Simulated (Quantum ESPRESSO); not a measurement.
# T-MgBr2: band edges from 1 to 3 sheets (PBEsol, Quantum ESPRESSO)

How do the band edges of T-MgBr2 move as sheets are stacked?

All values are computed: Quantum ESPRESSO 7.5, PBEsol, plane waves, scalar-relativistic unless marked; slabs or sheets with vacuum, the vacuum level from the planar mean of the electrostatic potential.

| sheets | ionisation potential (eV) | affinity (eV) | gap (eV) | gap on the path |
| --- | --- | --- | --- | --- |
| 1 | 7.29 | 2.42 | 4.87 | - |
| 2 | 7.33 | 2.70 | 4.63 | direct at Γ |
| 3 | 7.33 | 2.78 | 4.55 | nearly direct (the least direct gap, at Γ, is within 0.03 eV) |
| crystal, unrelaxed | - | - | 4.12 | - |

From 1 to 3 sheets the gap goes from 4.87 to 4.55 eV: the valence top moves down by 0.04 eV and the conduction bottom down by 0.36 eV. Most of the change is in the conduction band. Levels whose orbitals reach out of the sheet split into bonding and antibonding partners across the gap between sheets, and the partner nearer the gap forms the new edge. The in-plane lattices differ by 0.8 %, which moves the edges too.

Kohn–Sham gaps are too small, and the added screening by further sheets, which shifts true quasiparticle edges, is missing.

Measured cost of this study's runs, whether or not they are used above (MgBr2, cutoff 544.2 eV), on shared hosts:

| program | run | level | atoms | k-mesh | hardware | wall time |
| --- | --- | --- | --- | --- | --- | --- |
| Quantum ESPRESSO's pw.x | SCF | PBEsol | 3 | 6×6×4 | 8 MPI ranks of Arm Neoverse V2 | 4.1 s |
| Quantum ESPRESSO's pw.x | cell relaxation | PBEsol+D3(BJ) | 3 | 6×6×1 | 8 MPI ranks of Arm Neoverse V2 | 49 s |
| Quantum ESPRESSO's pw.x | SCF | PBEsol | 3 | 12×12×1 | 8 MPI ranks of Arm Neoverse V2 | 17 s |
| Quantum ESPRESSO's pp.x and average.x | post-processing | PBEsol | 3 | 12×12×1 | 1 thread of Arm Neoverse V2 | 1.9 s |
| Quantum ESPRESSO's projwfc.x | projections | PBEsol | 3 | 12×12×1 | 8 MPI ranks of Arm Neoverse V2 | 0.9 s |
| Quantum ESPRESSO's pw.x | relaxation of atoms | PBEsol+D3(BJ) | 6 | 6×6×1 | 4 MPI ranks of Intel Xeon Platinum 8375C at 2.90GHz (Ice Lake) | 2.2 min |
| Quantum ESPRESSO's pw.x | SCF | PBEsol | 6 | 12×12×1 | 4 MPI ranks of Intel Xeon Platinum 8375C at 2.90GHz (Ice Lake) | 48 s |
| Quantum ESPRESSO's pp.x and average.x | post-processing | PBEsol | 6 | 12×12×1 | 1 thread of Intel Xeon Platinum 8375C at 2.90GHz (Ice Lake) | 3.4 s |
| Quantum ESPRESSO's pw.x | bands at fixed density | PBEsol | 6 | – | 4 MPI ranks of Intel Xeon Platinum 8375C at 2.90GHz (Ice Lake) | 90 s |
| Quantum ESPRESSO's pw.x | relaxation of atoms | PBEsol+D3(BJ) | 9 | 6×6×1 | 4 MPI ranks of Arm Neoverse V2 | 4.4 min |
| Quantum ESPRESSO's pw.x | SCF | PBEsol | 9 | 12×12×1 | 4 MPI ranks of Arm Neoverse V2 | 2 min |
| Quantum ESPRESSO's pp.x and average.x | post-processing | PBEsol | 9 | 12×12×1 | 1 thread of Arm Neoverse V2 | 2.4 s |
| Quantum ESPRESSO's pw.x | bands at fixed density | PBEsol | 9 | – | 4 MPI ranks of Arm Neoverse V2 | 4 min |

Each time is that of one step. Some steps read the files of earlier runs, which need not all be listed here.
